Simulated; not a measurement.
composition Li3Si, cell Li48Si16, held well above this temperature first, held near 10 GPa [in the run: it was liquid; mean temperature 1254 K (target 1250 K); density 1.54 g/cm³, volume -22 % from the start cell's; mean pressure 10.6 GPa against a target of 10; one k-point, which a denser mesh shifts by 0.0 GPa in pressure and 0.04 eV/Å in forces]. The atoms began on random sites, so units and networks may differ from a laboratory melt's.

Question: Sketch as numbers the mass-weighted velocity spectrum (vibrational or phonon density of states, unit area over THz) that PBE gives.

Answer: 
| f (THz) | total | Li | Si |
|---|---|---|---|
| 0.4 | 0.019 | 0.012 | 0.007 |
| 1.5 | 0.028 | 0.015 | 0.012 |
| 2.6 | 0.043 | 0.023 | 0.020 |
| 3.7 | 0.056 | 0.028 | 0.028 |
| 4.8 | 0.060 | 0.031 | 0.029 |
| 5.9 | 0.067 | 0.037 | 0.030 |
| 7.0 | 0.067 | 0.043 | 0.024 |
| 8.1 | 0.067 | 0.050 | 0.017 |
| 9.2 | 0.065 | 0.052 | 0.013 |
| 10.3 | 0.066 | 0.056 | 0.011 |
| 11.4 | 0.065 | 0.058 | 0.007 |
| 12.5 | 0.068 | 0.062 | 0.006 |
| 13.7 | 0.065 | 0.061 | 0.005 |
| 14.8 | 0.054 | 0.050 | 0.005 |
| 15.9 | 0.042 | 0.039 | 0.003 |
| 17.0 | 0.029 | 0.026 | 0.002 |
| 18.1 | 0.018 | 0.016 | 0.002 |
| 19.2 | 0.010 | 0.009 | 0.001 |
| 20.3 | 0.006 | 0.005 | 0.001 |
| 21.4 | 0.004 | 0.004 | 0.000 |
| 22.5 | 0.003 | 0.002 | 0.000 |
| 23.6 | 0.002 | 0.002 | 0.000 |
| 24.7 | 0.001 | 0.001 | 0.000 |
| 25.8 | 0.001 | 0.001 | 0.000 |
| 26.9 | 0.001 | 0.001 | 0.000 |
Each row is the mean over a bin 1.1 THz wide; the run resolves 0.5 THz.
